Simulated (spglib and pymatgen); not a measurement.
Film: YGa3Ru, Pm-3m (No. 221), a = b = c = 6.3892 Å, α = β = γ = 90.00°.

Substrate: Si, Fd-3m, origin choice 1 (No. 227), a = b = c = 5.4437 Å, α = β = γ = 90.00°; face (001).

Q: How well do low-index faces of YGa3Ru match Si (001)? Give a small common cell within about 3 % in length and 1 % in angle.

A: This is not unique; one that fits is lattice matching after Zur and McGill, cells up to 250 Å², about 3 % in length and 1 % in angle, strain as put on the film; geometry alone, chemistry at the interface ignored.

```tsv
film face	film meshes	substrate meshes	area (Å²)	side 1 (Å)	side 2 (Å)	angle (°)	strain 1 (%)	strain 2 (%)
(001)	5	13	192.6	13.88	13.88	90.0	-2.9	-2.9
(110)	none	–	–	–	–	–	–	–
(111)	none	–	–	–	–	–	–	–
(211)	none	–	–	–	–	–	–	–
```

Si: Coordinates from mp-149 of the Materials Project (computed, not measured).

Coordinates from mp-1104503 of the Materials Project (computed, not measured). By spglib and pymatgen, symprec 0.01 Å.
